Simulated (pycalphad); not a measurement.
**Phase fractions of Al-0.3Mn-2.55Fe (at.%)**

CALPHAD calculation (pycalphad, COST 507 light-alloy database (1999)), 1 atm. The data set is of 1999 and partly superseded. Amounts are mole fractions of atoms. Kinetics are ignored, which matters at the lower temperatures.

```json
[
 {"T (°C)": "827", "LIQUID": "1.000", "AL13FE4": "-", "FCC_A1": "-", "AL6MN": "-"},
 {"T (°C)": "752", "LIQUID": "0.970", "AL13FE4": "0.030", "FCC_A1": "-", "AL6MN": "-"},
 {"T (°C)": "677", "LIQUID": "0.926", "AL13FE4": "0.074", "FCC_A1": "-", "AL6MN": "-"},
 {"T (°C)": "602", "LIQUID": "-", "AL13FE4": "0.117", "FCC_A1": "0.883", "AL6MN": "-"},
 {"T (°C)": "527", "LIQUID": "-", "AL13FE4": "[?]", "FCC_A1": "[?]", "AL6MN": "[?]"},
 {"T (°C)": "452", "LIQUID": "-", "AL13FE4": "[?]", "FCC_A1": "[?]", "AL6MN": "[?]"},
 {"T (°C)": "377", "LIQUID": "-", "AL13FE4": "0.101", "FCC_A1": "0.867", "AL6MN": "0.032"},
 {"T (°C)": "302", "LIQUID": "-", "AL13FE4": "0.094", "FCC_A1": "0.862", "AL6MN": "0.044"},
 {"T (°C)": "227", "LIQUID": "-", "AL13FE4": "0.087", "FCC_A1": "0.857", "AL6MN": "0.056"}
]
```

### Question
Some entries are withheld; supply them.

### Answer

- 527, AL13FE4: 0.115
- 527, FCC_A1: 0.878
- 527, AL6MN: 0.007
- 452, AL13FE4: 0.108
- 452, FCC_A1: 0.872
- 452, AL6MN: 0.020

Database names, with the compositions (at.%) that they take in these runs: AL13FE4: Al 76 Fe 22 Mn 1; AL6MN: Al 86 Fe 8-10 Mn 4-6. FCC_A1 is fcc.
